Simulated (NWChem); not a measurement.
Molecule: CH$_{4}$N$_{2}$O$_{2}$Si; SMILES N[Si@H](O)N=C=O

```xyz
10

N     -1.0453    -1.9030     0.4441
Si     0.0908    -0.8942    -0.3769
O      1.6368    -1.1750     0.1942
N     -0.1161     0.8049    -0.1116
C     -0.1908     1.9985     0.0604
O     -0.2827     3.1658     0.2314
H     -1.2021    -1.7920     1.4494
H     -1.9153    -2.1518    -0.0328
H     -0.0969    -1.1574    -1.8373
H      1.8373    -2.1239     0.2816
```
Atoms are numbered in this order, from 1.

Results from NWChem. Pople sets run with spherical d functions. Coordinates come from a PBE-D3(BJ)/def2-SVP optimisation. Atomic charges in e: unrestrained fits to the electrostatic potential beside Mulliken populations; buried atoms are poorly determined by the fit.

For level B3LYP/def2-SVP:

* **ESP N1**: -0.93
* **Mulliken N1**: -0.38
* **ESP Si2**: 1.05
* **Mulliken Si2**: 0.74
* **ESP O3**: -0.64
* **Mulliken O3**: -0.39
* **ESP N4**: -0.57
* **Mulliken N4**: -0.21
* **ESP C5**: 0.65
* **Mulliken C5**: 0.08

### Question
How do the values read with level Hartree-Fock/6-31G* instead?

### Answer
| Item | Result |
|---|---|
| ESP N1 | -1.12 |
| Mulliken N1 | -1.07 |
| ESP Si2 | 1.29 |
| Mulliken Si2 | 1.30 |
| ESP O3 | -0.76 |
| Mulliken O3 | -0.88 |
| ESP N4 | -0.72 |
| Mulliken N4 | -0.71 |
| ESP C5 | 0.82 |
| Mulliken C5 | 0.81 |
